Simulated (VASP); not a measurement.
## LiLuSe2: structure and properties in VASP

Wanted: the relaxed cell of LiLuSe2 and its properties. The steps: rough relaxation of the start cell, full relaxation (revTPSS), density, ELF and potential (revTPSS), bands along the symmetry lines (revTPSS), total and projected DOS (revTPSS) and independent-particle dielectric function (revTPSS). The cell is invented: it takes the structure of a Materials Project entry for LuCuSe2 (space group 156 there), with some of its atoms replaced by other elements, volume scaled by an estimate. It may not be a known or stable phase. Left out of this account: 1 further run (bands with HSE06: it diverged and was aborted).

Program: VASP 6.6.1. Level of theory: revTPSS, 4f electrons in the core; plane waves and PAW (Lu_3, Se, Li_sv), in the first sound run; inputs show where later runs differ. Results are calculated unless marked as measured.

**1. Starting point**

Before any relaxation, the start is as follows. Symmetry: P3m1, No. 156, trigonal system. The conventional cell has a = 4.007 Å, b = 4.007 Å, c = 6.343 Å, α = 90.00°, β = 90.00°, γ = 120.00°. Lu has 6 Se at 2.74 to 2.86 Å nearest. Nearest to Se lie 3 Li at 2.44 Å and 3 Lu at 2.86 Å. Nearest to Se lie 1 Li at 2.40 Å and 3 Lu at 2.74 Å. Nearest to Li lie 4 Se at 2.40 to 2.44 Å. It derives from LuCuSe2. it takes the structure of a Materials Project entry for LuCuSe2 (space group 156 there), with some of its atoms replaced by other elements, volume scaled by an estimate. Farther neighbours and most contacts between anions are not listed.

Structure file:

```cif
data_structure
_symmetry_space_group_name_H-M 'P 1'
_symmetry_Int_Tables_number 1
_cell_length_a 4.0065
_cell_length_b 4.0065
_cell_length_c 6.3434
_cell_angle_alpha 90.000
_cell_angle_beta 90.000
_cell_angle_gamma 120.000
_cell_volume 88.18
loop_
_atom_site_label
_atom_site_type_symbol
_atom_site_fract_x
_atom_site_fract_y
_atom_site_fract_z
_atom_site_occupancy
Lu1 Lu 0.00000 0.00000 0.20149 1
Se2 Se 0.33333 0.66667 0.93510 1
Se3 Se 0.66667 0.33333 0.43272 1
Li4 Li 0.66667 0.33333 0.81149 1
```

**2. Rough relaxation of the start cell**

The start is only an estimate, so a cheap relaxation brings it near a minimum before any careful run.

INCAR

```
SYSTEM = LiLuSe2
PREC = Normal
ENCUT = 650
EDIFF = 1E-05
NELM = 60
ISMEAR = -1
SIGMA = 0.05
LREAL = .FALSE.
ALGO = Normal
METAGGA = RTPSS
LASPH = .TRUE.
NBANDS = 18
LORBIT = 11
LWAVE = .FALSE.
LCHARG = .FALSE.
KPAR = 2
IBRION = 2
NSW = 40
ISIF = 3
EDIFFG = -0.04
```

POSCAR

```
LiLuSe2
1.0
    4.0065070000      0.0000000000      0.0000000000
   -2.0032540000      3.4697370000      0.0000000000
    0.0000000000      0.0000000000      6.3434180000
Lu Se Li
1 2 1
Direct
    0.0000000000      0.0000000000      0.2014892800
    0.3333333300      0.6666666700      0.9351015100
    0.6666666700      0.3333333300      0.4327236400
    0.6666666700      0.3333333300      0.8114855700
```

KPOINTS

```
Automatic mesh
0
Gamma
5 5 3
0 0 0
```

PAW data sets: Lu_3, Se and Li_sv (PBE family, release 64).

Launch:

```
$ mpirun -np 2 vasp_std
```

Log:

```text
[banner, memory and clock lines left out]
running    2 mpi-ranks, on    1 nodes
 distrk:  each k-point on    1 cores,    2 groups
 distr:  one band on    1 cores,    1 groups

 POSCAR found type information on POSCAR LuSeLi
 POSCAR found :  3 types and       4 ions
|                                                                             |
|               ----> ADVICE to this user running VASP <----                  |
|                                                                             |
|     You enforced a specific xc type in the INCAR file but a different       |
|     [... a line on the potential file left out ...]
|     I HOPE YOU KNOW WHAT YOU ARE DOING!                                     |
|                                                                             |

 LDA part: xc-table for (None), standard interpolation
 POSCAR, INCAR and KPOINTS ok, starting setup
 FFT: planning ... GRIDC
 FFT: planning ... GRID_SOFT
 FFT: planning ... GRID
 WAVECAR not read
 entering main loop
       N       E                     dE             d eps       ncg     rms          rms(c)
DAV:   1     0.259514148136E+03    0.25951E+03   -0.12324E+04   552   0.182E+03
DAV:   2     0.728557441241E+02   -0.18666E+03   -0.18173E+03   668   0.702E+02
DAV:   3     0.378225139775E+02   -0.35033E+02   -0.33231E+02   834   0.217E+02
DAV:   4     0.335830988651E+02   -0.42394E+01   -0.41948E+01   824   0.728E+01
DAV:   5     0.323376941375E+02   -0.12454E+01   -0.12352E+01   800   0.258E+01    0.244E+01
DAV:   6     0.305793943706E+02   -0.17583E+01   -0.21469E+01   736   0.480E+01    0.135E+01
DAV:   7     0.303905857007E+02   -0.18881E+00   -0.19463E+00   776   0.139E+01    0.569E+00
DAV:   8     0.303429429562E+02   -0.47643E-01   -0.22270E-01   624   0.527E+00    0.709E-01
DAV:   9     0.303491723998E+02    0.62294E-02   -0.50245E-02   792   0.224E+00    0.496E-01
DAV:  10     0.303486772968E+02   -0.49510E-03   -0.12620E-02   728   0.824E-01    0.200E-01
DAV:  11     0.303473296377E+02   -0.13477E-02   -0.93836E-04   608   0.276E-01    0.260E-01
DAV:  12     0.303475025840E+02    0.17295E-03   -0.64889E-03   640   0.660E-01    0.419E-02
DAV:  13     0.303480083885E+02    0.50580E-03   -0.80643E-04   696   0.207E-01    0.415E-02
DAV:  14     0.303480617259E+02    0.53337E-04   -0.25959E-04   576   0.159E-01    0.169E-02
DAV:  15     0.303480640717E+02    0.23458E-05   -0.56457E-05   704   0.746E-02
   1 F= 0.30348064E+02 E0= 0.30348064E+02  d E =0.303481E+02
 curvature:   0.00 expect dE= 0.000E+00 dE for cont linesearch  0.000E+00
 trial: gam= 0.00000 g(F)=  0.313E-01 g(S)=  0.680E-01 ort = 0.000E+00 (trialstep = 0.100E+01)
 search vector abs. value=  0.994E-01
 bond charge predicted
       N       E                     dE             d eps       ncg     rms          rms(c)
DAV:   1     0.301759516222E+02   -0.17211E+00   -0.66017E+00   640   0.453E+01    0.264E+00
DAV:   2     0.302452900371E+02    0.69338E-01   -0.41848E-01   742   0.614E+00    0.115E+00
DAV:   3     0.302764789024E+02    0.31189E-01   -0.10569E-01   808   0.337E+00    0.498E-01
DAV:   4     0.302769163160E+02    0.43741E-03   -0.89320E-03   736   0.122E+00    0.415E-01
DAV:   5     0.302774631450E+02    0.54683E-03   -0.13212E-03   744   0.568E-01    0.116E-01
DAV:   6     0.302774445514E+02   -0.18594E-04   -0.17602E-04   752   0.171E-01    0.280E-02
DAV:   7     0.302774401293E+02   -0.44220E-05   -0.11749E-05   396   0.260E-02
   2 F= 0.30277440E+02 E0= 0.30277440E+02  d E =-.706239E-01
[... from here on, the cycles between the ionic steps are left out ...]
   3 F= 0.30261798E+02 E0= 0.30261798E+02  d E =-.862656E-01
   4 F= 0.30216063E+02 E0= 0.30216063E+02  d E =-.457352E-01
   5 F= 0.30208112E+02 E0= 0.30208112E+02  d E =-.536860E-01
   6 F= 0.30207314E+02 E0= 0.30207314E+02  d E =-.544840E-01
   7 F= 0.30180533E+02 E0= 0.30180533E+02  d E =-.267817E-01
   8 F= 0.30180352E+02 E0= 0.30180352E+02  d E =-.269620E-01
   9 F= 0.30180590E+02 E0= 0.30180590E+02  d E =-.267244E-01
  10 F= 0.30180342E+02 E0= 0.30180342E+02  d E =-.269726E-01
  11 F= 0.30178160E+02 E0= 0.30178160E+02  d E =-.218143E-02
  12 F= 0.30178085E+02 E0= 0.30178085E+02  d E =-.225684E-02
 curvature:  -1.08 expect dE=-0.129E-02 dE for cont linesearch -0.578E-07
 trial: gam= 0.41151 g(F)=  0.212E-03 g(S)=  0.977E-03 ort = 0.139E-04 (trialstep = 0.140E+01)
 search vector abs. value=  0.181E-02
 bond charge predicted
       N       E                     dE             d eps       ncg     rms          rms(c)
DAV:   1     0.301726681550E+02   -0.54160E-02   -0.23826E-01   640   0.760E+00    0.470E-01
DAV:   2     0.301764292831E+02    0.37611E-02   -0.15964E-02   698   0.110E+00    0.215E-01
DAV:   3     0.301773782120E+02    0.94893E-03   -0.37455E-03   796   0.603E-01    0.954E-02
DAV:   4     0.301773967629E+02    0.18551E-04   -0.27604E-04   750   0.219E-01    0.797E-02
DAV:   5     0.301774069550E+02    0.10192E-04   -0.79158E-05   744   0.137E-01    0.192E-02
DAV:   6     0.301774037292E+02   -0.32258E-05   -0.65410E-06   400   0.268E-02
  13 F= 0.30177404E+02 E0= 0.30177404E+02  d E =-.681273E-03
 trial-energy change:   -0.000681  1 .order   -0.000744   -0.001677    0.000189
 step:   1.2314(harm=  1.2618)  dis= 0.00623  next Energy=    30.177392 (dE=-0.693E-03)
 reached required accuracy - stopping structural energy minimisation
```

Run time: 3.9 min. Hardware: 2 MPI ranks of AMD EPYC 9R45, shared host; peak memory 0.39 GiB.

The logs omit lines about the potential files and the build; timing stands in the text.

From OUTCAR (step 2):

```text
ion  position               nearest neighbor table
   1  0.000  0.000  0.201-   3 2.74   3 2.74   3 2.74   2 2.86   2 2.86   2 2.86
   2  0.333  0.667  0.935-   4 2.44   4 2.44   4 2.44   1 2.86   1 2.86   1 2.86
   3  0.667  0.333  0.433-   4 2.40   1 2.74   1 2.74   1 2.74
   4  0.667  0.333  0.811-   3 2.40   2 2.44   2 2.44   2 2.44

  LATTYP: Found a hexagonal cell.
 ALAT       =     4.0065070000
 C/A-ratio  =     1.5832789010

 Subroutine GETGRP returns: Found  6 space group operations
 (whereof  6 operations were pure point group operations)

The static configuration has the point symmetry C_3v.

 Found     12 irreducible k-points:

   k-points           NKPTS =     12   k-points in BZ     NKDIM =     12   number of bands    NBANDS=     18

   dimension x,y,z NGX =    28 NGY =   28 NGZ =   40
   dimension x,y,z NGXF=    56 NGYF=   56 NGZF=   80

   ENCUT  =  650.0 eV  47.77 Ry    6.91 a.u.   8.33  8.33 13.19*2*pi/ulx,y,z

   NELECT =      24.0000    total number of electrons

 k-points in reciprocal lattice and weights: Automatic mesh
   0.00000000  0.00000000  0.00000000       0.013
   0.20000000  0.00000000  0.00000000       0.080
   0.40000000  0.00000000  0.00000000       0.080
   0.20000000  0.20000000  0.00000000       0.080
   0.40000000  0.20000000  0.00000000       0.080
   0.00000000  0.00000000  0.33333333       0.027
   0.20000000  0.00000000  0.33333333       0.080
   0.00000000  0.20000000  0.33333333       0.080
   0.40000000  0.00000000  0.33333333       0.080
   0.00000000  0.40000000  0.33333333       0.080
   0.20000000  0.20000000  0.33333333       0.160
   0.40000000  0.20000000  0.33333333       0.160

 average (electrostatic) potential at core
       1 -34.1288       2 -56.1398       3 -55.7160       4 -64.4703

 E-fermi :   2.7834

 k-point     1 :       0.0000    0.0000    0.0000
  band No.  band energies     occupation
    ...
      8       0.0588      2.00000
      9       0.0588      2.00000
     10       1.3368      2.00000
     11       1.6635      2.00000
     12       1.6635      2.00000
     13       5.0277      0.00000
     14       5.1585      0.00000
     15       5.1585      0.00000
     16       5.4373      0.00000
     17       6.8941      0.00000
    ...

 k-point     2 :       0.2000    0.0000    0.0000
  band No.  band energies     occupation
    ...
      8      -0.6754      2.00000
      9       0.0696      2.00000
     10       0.0816      2.00000
     11       1.1815      2.00000
     12       1.2881      2.00000
     13       4.5870      0.00000
     14       5.6111      0.00000
     15       5.8229      0.00000
     16       6.7662      0.00000
     17       7.3704      0.00000
    ...

 k-point     3 :       0.4000    0.0000    0.0000
  band No.  band energies     occupation
    ...
      8      -0.9562      2.00000
      9      -0.5555      2.00000
     10       0.0033      2.00000
     11       0.3568      2.00000
     12       0.7396      2.00000
     13       3.9895      0.00000
     14       6.5277      0.00000
     15       6.7617      0.00000
     16       7.0588      0.00000
     17       7.7767      0.00000
    ...

  Total        0.0135796      0.0135796      0.0561636     -0.0000000      0.0000000      0.0000000
  in kB        0.2294642      0.2294642      0.9490325     -0.0000000      0.0000000      0.0000000
  external PRESSURE =       0.4693203 kB  Pullay stress =       0.0000000 kB

  energy-cutoff  :      650.00
  volume of cell :       94.82
      direct lattice vectors                 reciprocal lattice vectors
     4.002845624  0.000000001 -0.000000000     0.249822275  0.144234987  0.000000000
    -2.001423310  3.466566153  0.000000000    -0.000000000  0.288469902 -0.000000000
    -0.000000000  0.000000000  6.833069443     0.000000000 -0.000000000  0.146347115

 POSITION                                       TOTAL-FORCE (eV/Angst)
 -----------------------------------------------------------------------------------
     -0.00000      0.00000      1.41532        -0.000000      0.000000      0.018765
     -0.00000      2.31104      6.55587         0.000000     -0.000000     -0.007655
      2.00142      1.15552      2.88699        -0.000000      0.000000      0.004493
      2.00142      1.15552      5.40999         0.000000     -0.000000     -0.015602
 -----------------------------------------------------------------------------------
    total drift:                               -0.000007      0.000004      0.126045

  FREE ENERGIE OF THE ION-ELECTRON SYSTEM (eV)
  ---------------------------------------------------
  free  energy   TOTEN  =        30.1774037292 eV

  energy  without entropy=       30.1774037293  energy(sigma->0) =       30.17740373

 reached required accuracy - stopping structural energy minimisation

 total charge
# of ion       s       p       d       tot
------------------------------------------
    1        0.349   6.587   0.923   7.859
    2        1.419   2.522   0.010   3.951
    3        1.426   2.521   0.013   3.959
    4        2.018   0.036   0.000   2.054
--------------------------------------------------
tot          5.212  11.665   0.946  17.823

[... 3 further parts left out ...]
```

The data set Lu_3 holds the 4f electrons frozen in the core, so no f bands or f moments appear. The gap is read on the k-mesh alone, so it is an upper bound where the band edges lie off the mesh. This relaxation is a rough one on cheap settings, only to bring the start near its minimum. The PAW data sets were made with PBE, which is usual practice but a small mismatch for other functionals. The run keeps the 6 symmetry operations of its start, so it cannot find a distortion of lower symmetry.

The steps of the relaxation:

```tsv
step	energy less that of the first step (eV)	largest force (eV/Å)	pressure (GPa)	volume (Å³)
1	0.0000	0.4147	2.16	88.18
2	-0.0706	0.5766	-0.02	92.03
3	-0.0863	0.6454	-1.37	94.88
4	-0.1320	0.3924	-0.31	94.46
5	-0.1400	0.3696	0.31	94.23
6	-0.1408	0.4367	0.57	94.13
7	-0.1675	0.2169	0.13	95.37
8	-0.1677	0.1988	0.14	95.45
9	-0.1675	0.1654	0.07	95.61
10	-0.1677	0.1943	0.08	95.49
11	-0.1699	0.0607	-0.20	95.56
12	-0.1700	0.0565	-0.27	95.58
13	-0.1707	0.0188	0.05	94.82
```

```tsv
conventional cell, symmetrised	before	after	change
a (Å)	4.007	4.003	-0.1 %
b (Å)	4.007	4.003	-0.1 %
c (Å)	6.343	6.833	+7.7 %
volume (Å³/atom)	22.05	23.70	+7.5 %
```

The atoms that moved most (Å, as changes of fractional coordinates times the final cell):

```tsv
atom	dx	dy	dz	length
Se2	0.000	0.000	0.166	0.166
Li4	0.000	0.000	-0.135	0.135
Se3	0.000	0.000	-0.070	0.070
Lu1	0.000	0.000	0.039	0.039
```

The relaxed structure:

```
Lu Se Li
1.0
     4.00285    0.00000    0.00000
    -2.00142    3.46657    0.00000
     0.00000    0.00000    6.83307
Lu Se Li
1 2 1
Direct
  0.00000 0.00000 0.20713
  0.33333 0.66667 0.95943
  0.66667 0.33333 0.42250
  0.66667 0.33333 0.79174
```

A gap read on the k-mesh alone can miss the band edges.

This step gave:

```yaml
electrons: 24
bands: 18
irreducible_k_points: 12
symmetry_operations: 6
free_energy_toten: 30.18 eV
fermi_energy: 2.783 eV
pressure: 0.04693 GPa
metallic: no
valence_top_at_k: 0, 0, 0
conduction_bottom_at_k: 0, 0.4, 0.3333
least_direct_gap_at_k: 0.4, 0, 0.3333
scf_cycles_over_all_ionic_steps: 85
gap_on_the_k_mesh: 2.232 eV
least_direct_gap_on_the_k_mesh: 3.047 eV
```

It ends with a largest force of 0.019 eV/Å and a pressure of 0.05 GPa.

[end of part 1 of 4]

[Lines on the potential files, build, host, timing and source positions are cut from VASP's logs without a mark.]

[Logs are printed without paths, hosts, clocks, repeated set-up lines and the standing remarks that a program may print on its own settings, such as how far it seeks lower states.]

[Hosts, paths, dates, database ids (printed as entryN), source tags and the programs' standing remarks are cut or masked in the printed files.]

[A measured line is paired with the nearest computed mode of its activity, which favours agreement.]

[In band tables of VASP the shares of atoms and orbitals are scaled to a sum of 1 inside the atoms' spheres.]
